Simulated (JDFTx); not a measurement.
```json
{
 "surface": "AlOs(100), Os outermost, slab composition Al2Os3",
 "bulk": "AlOs, Pm-3m, lattice of mp-875 (not re-optimised)",
 "slab": "5 atoms in 5 planes, 1x1, 6.0 Å between the outermost planes",
 "in-plane cell": "2.998 × 2.998 Å, 8.99 Å²",
 "cell_height": "22.0 Å",
 "sampling": "8×8×1 k mesh, Fermi smearing 0.01 Ha, no spin polarisation"
}
```

Whether this polymorph is the ambient one wasn't checked.

Method: PBE, GBRV ultrasoft potentials, plane waves to 20/100 Ha, in JDFTx (a modified build). Vacuum. The outer atoms relax from bulk positions, keeping the cell's symmetry; the lattice is not PBE's own optimum in this code, and that strain can shift the moves by a few hundredths of an ångström. Input:

```
lattice \
  5.6652288463 0.0000000000 0.0000000000 \
  0.0000000000 5.6652288463 0.0000000000 \
  0.0000000000 0.0000000000 41.5739747418
coords-type Lattice
ion Al 0.0000000000 0.0000000000 -0.0681343180 0
ion Al 0.0000000000 0.0000000000 0.0681343180 0
ion Os 0.5000000000 0.5000000000 -0.1362686360 1
ion Os 0.5000000000 0.5000000000 0.0000000000 0
ion Os 0.5000000000 0.5000000000 0.1362686360 1
ion-species pseudo/al_pbe_v1.upf
ion-species pseudo/os_pbe_v1.2.upf
elec-cutoff 20 100
elec-ex-corr gga-PBE
coulomb-interaction Slab 001
coulomb-truncation-embed 0 0 0
kpoint-folding 8 8 1
elec-smearing Fermi 0.01
lcao-params 10
elec-n-bands 39
electronic-scf nIterations 100 energyDiffThreshold 1e-07
ionic-minimize nIterations 10 energyDiffThreshold 1e-5 knormThreshold 4e-4
dump-name vac.$VAR
dump End State Ecomponents EigStats BandEigs Forces ElecDensity IonicPositions Fillings Kpoints Dtot
```

### Question
How far do the free atoms of the upper face move along the normal, and how much energy is released?

### Answer
Os (atom 5) -0.08 Å (positive: outward). The free energy falls by 0.052 eV per cell, 46 mJ/m².
